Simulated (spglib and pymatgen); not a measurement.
# Pr$_{4}$V$_{5}$(Si$_{2}$O$_{11}$)$_{2}$: one structure

Space group C2/m (No. 12); a = 13.5737 Å, b = 5.7108 Å, c = 11.1842 Å, α = γ = 90.00°, β = 100.46°

| atom | site | symmetry | x | y | z |
|---|---|---|---|---|---|
| Pr | 4i | m | 0.0733 | 0.0000 | 0.7489 |
| Pr | 4i | m | 0.1437 | 0.5000 | 0.2564 |
| V | 2d | 2/m | 0.0000 | 0.5000 | 0.5000 |
| V | 4e | -1 | 0.2500 | 0.2500 | 0.0000 |
| V | 2b | 2/m | 0.0000 | 0.5000 | 0.0000 |
| V | 2a | 2/m | 0.0000 | 0.0000 | 0.0000 |
| Si | 4i | m | 0.1385 | 0.0000 | 0.4576 |
| Si | 4i | m | 0.2966 | 0.0000 | 0.2708 |
| O | 4i | m | 0.2214 | 0.0000 | 0.3682 |
| O | 8j | 1 | 0.0702 | 0.2357 | 0.4124 |
| O | 4i | m | 0.1871 | 0.0000 | 0.5996 |
| O | 4i | m | 0.4120 | 0.0000 | 0.3373 |
| O | 8j | 1 | 0.2734 | 0.2381 | 0.1885 |
| O | 4i | m | 0.1501 | 0.5000 | 0.0172 |
| O | 4i | m | 0.3573 | 0.5000 | 0.0238 |
| O | 8j | 1 | 0.0227 | 0.2411 | 0.1306 |

Primitive lattice vectors (Å):
```
 6.7868  -2.8554   0.0000
 6.7868   2.8554   0.0000
-2.0308   0.0000  10.9982
```

Problem. Compute the reciprocal basis b1, b2, b3 (a_i·b_j = 2π δ_ij).

Solution. rows in 1/Å:
```
 0.4629  -1.1002   0.0855
 0.4629   1.1002   0.0855
 0.0000   0.0000   0.5713
```

Zone volume 0.5819 Å⁻³.

Problem. How many irreducible k-points remain of a Γ-centred 4×4×2 mesh, with time reversal?

Solution. 14 of 32.

Structure: Materials Project mp-17712, relaxed with DFT. Worked out with spglib and pymatgen to 0.01 Å.
